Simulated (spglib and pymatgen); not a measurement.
This cell was written in a non-standard basis with a shifted origin.

```yaml
crystal:
  lattice:
    - [-0.22441, -1.68743, -3.52104]
    - [-11.81946, -3.97552, 2.65853]
    - [2.04109, 13.02277, -2.02711]
  atoms:
    - { symbol: As, position: [0.37813, 0.78736, 0.74463] }
    - { symbol: As, position: [0.00353, 0.09466, 0.87003] }
    - { symbol: As, position: [0.83093, 0.26726, 0.69743] }
    - { symbol: As, position: [0.66913, 0.43286, 0.03563] }
    - { symbol: As, position: [0.21633, 0.95996, 0.08283] }
    - { symbol: As, position: [0.02363, 0.60976, 0.39013] }
    - { symbol: As, position: [0.69623, 0.48006, 0.56273] }
    - { symbol: As, position: [0.84603, 0.78736, 0.21253] }
    - { symbol: As, position: [0.20123, 0.96496, 0.56773] }
    - { symbol: As, position: [0.04373, 0.61476, 0.91023] }
    - { symbol: As, position: [0.02363, 0.14186, 0.39013] }
    - { symbol: As, position: [0.35103, 0.30746, 0.21753] }
    - { symbol: Er, position: [0.52363, 0.97086, 0.39013] }
    - { symbol: Er, position: [0.69030, 0.12069, 0.05680] }
    - { symbol: Er, position: [0.70713, 0.78736, 0.57363] }
    - { symbol: Er, position: [0.35696, 0.45402, 0.72347] }
    - { symbol: Er, position: [0.34013, 0.60386, 0.20663] }
    - { symbol: Ni, position: [0.84053, 0.41156, 0.20703] }
    - { symbol: Ni, position: [0.79923, 0.06296, 0.66573] }
    - { symbol: Ni, position: [0.64783, 0.60426, 0.01433] }
    - { symbol: Ni, position: [0.00623, 0.90866, 0.87273] }
    - { symbol: Ni, position: [0.04103, 0.42606, 0.90753] }
    - { symbol: Ni, position: [0.20673, 0.59466, 0.57323] }
    - { symbol: Ni, position: [0.88493, 0.66606, 0.75143] }
    - { symbol: Ni, position: [0.16233, 0.30476, 0.02883] }
    - { symbol: Ni, position: [0.02363, 0.78736, 0.39013] }
    - { symbol: Ni, position: [0.40233, 0.14866, 0.26883] }
    - { symbol: Ni, position: [0.83093, 0.97046, 0.19743] }
    - { symbol: Ni, position: [0.24803, 0.78736, 0.11453] }
    - { symbol: Ni, position: [0.39943, 0.98006, 0.76593] }
    - { symbol: Ni, position: [0.52363, 0.51176, 0.39013] }
    - { symbol: Ni, position: [0.64493, 0.26996, 0.51143] }
    - { symbol: Ni, position: [0.21633, 0.16316, 0.58283] }
    - { symbol: Zr, position: [0.02363, 0.34976, 0.39013] }
    - { symbol: Zr, position: [0.46123, 0.22496, 0.82773] }
    - { symbol: Zr, position: [0.58603, 0.78736, 0.95253] }
```

Reduce this cell to its standard setting and name the space group.

Hexagonal, point group -6m2, Pearson symbol hP36; the primitive cell holds 36 atoms. Sites, in one of the equivalent choices of origin:

Space group P-62m (No. 189); a = b = 12.750 Å, c = 3.911 Å, α = β = 90.00°, γ = 120.00°

```csv
atom,site,symmetry,x,y,z
Er,3g,m2m,0.1835,0.1835,0.5000
Er,2c,-6..,0.3333,0.6667,0.0000
Zr,3f,m2m,0.0000,0.4376,0.0000
Ni,6k,m..,0.1213,0.6387,0.5000
Ni,3g,m2m,0.7244,0.7244,0.5000
Ni,6j,m..,0.1831,0.3758,0.0000
Ni,1a,-62m,0.0000,0.0000,0.0000
As,3f,m2m,0.0000,0.1776,0.0000
As,3f,m2m,0.0000,0.6455,0.0000
As,6k,m..,0.1726,0.4799,0.5000
```

Coordinates from mp-569804 of the Materials Project (computed, not measured). Worked out with spglib and pymatgen to 0.01 Å.
